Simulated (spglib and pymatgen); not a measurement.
Na5WNO4 in Cmc2₁

Space group Cmc2₁ (No. 36); a = 9.994 Å, b = 5.847 Å, c = 10.772 Å, α = β = γ = 90.00°

```json
[
 {"atom": "Na", "site": "8b", "symmetry": "1", "x": "0.1853", "y": "0.3492", "z": "0.2592"},
 {"atom": "Na", "site": "8b", "symmetry": "1", "x": "0.1915", "y": "0.0154", "z": "0.5091"},
 {"atom": "Na", "site": "4a", "symmetry": "m..", "x": "0.0000", "y": "0.4286", "z": "0.0257"},
 {"atom": "W", "site": "4a", "symmetry": "m..", "x": "0.0000", "y": "0.2082", "z": "0.7478"},
 {"atom": "N", "site": "4a", "symmetry": "m..", "x": "0.0000", "y": "0.0976", "z": "0.2232"},
 {"atom": "O", "site": "8b", "symmetry": "1", "x": "0.3630", "y": "0.1752", "z": "0.1314"},
 {"atom": "O", "site": "8b", "symmetry": "1", "x": "0.3640", "y": "0.2199", "z": "0.3769"}
]
```

Q: Decompose the zone-centre vibrations into irreducible representations and say which are IR or Raman active.

A: Point group mm2, 22 atoms in the primitive cell, 66 modes. Γ = 18A1 + 15A2 + 15B1 + 18B2. Acoustic: A1 + B1 + B2. IR active: 17A1 + 14B1 + 17B2. Raman active: 17A1 + 15A2 + 14B1 + 17B2. Silent: none. (Labels as in phonopy's character tables, standard setting.)

Q: Which tensor components does the point group allow?

A: 
| Property | Result |
|---|---|
| Point group | mm2 |
| Centre of inversion | no |
| Chiral (Sohncke) group | no |
| Spontaneous polarisation | allowed, components z |
| Dielectric tensor | 3 independent; non-zero ε11, ε22, ε33 |
| Piezoelectric tensor | 5 independent; non-zero d15, d24, d31, d32, d33 |
| Elastic tensor | 9 independent; non-zero C11, C12, C13, C22, C23, C33, C44, C55, C66 |

(Cartesian frame: a along x, b in the xy plane; Voigt indices.)

The structure is the DFT-relaxed one (GGA, GGA+U or r2SCAN) of Materials Project entry mp-558401. (spglib and pymatgen; tolerance 0.01 Å.)
